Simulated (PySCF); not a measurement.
Gas-phase reaction: 2 InCl3.NH3 = 2 InCl3 + 6 H + N2

Method: PySCF energies plus ideal-gas RRHO corrections (1 bar). † marks an energy on the PBE0/def2-TZVP geometry and frequencies; other levels use their own. MP2 freezes the core. Open shells (unrestricted): H (multiplicity 2); the rest are closed-shell singlets. B3LYP is the form with VWN-RPA correlation. In: scalar-relativistic def2 core potential, no spin-orbit coupling. Adducts (InCl3.NH3) have no counterpoise correction, and HF, PBE, BLYP, B3LYP and PBE0 lack dispersion. InCl3.NH3: computed as isolated molecules; such fragments, hydroxides, amides, oligomers or adducts are transient or little studied in the gas. MP2 isn't extrapolated to the basis-set limit.

```csv
level,"ΔH°(298 K), kJ"
B3LYP/def2-TZVP†,___
M06-2X/def2-TZVP†,1632
MP2/def2-SVP†,1499
PBE/def2-SVP,___
PBE0/def2-QZVP†,___
r2SCAN/def2-TZVP†,1626
ωB97X-V/def2-TZVP†,1625
```

Task: Some entries are withheld; supply them.

Result: 
- B3LYP/def2-TZVP†, ΔH°(298 K), kJ: 1601
- PBE/def2-SVP, ΔH°(298 K), kJ: 1581
- PBE0/def2-QZVP†, ΔH°(298 K), kJ: 1607
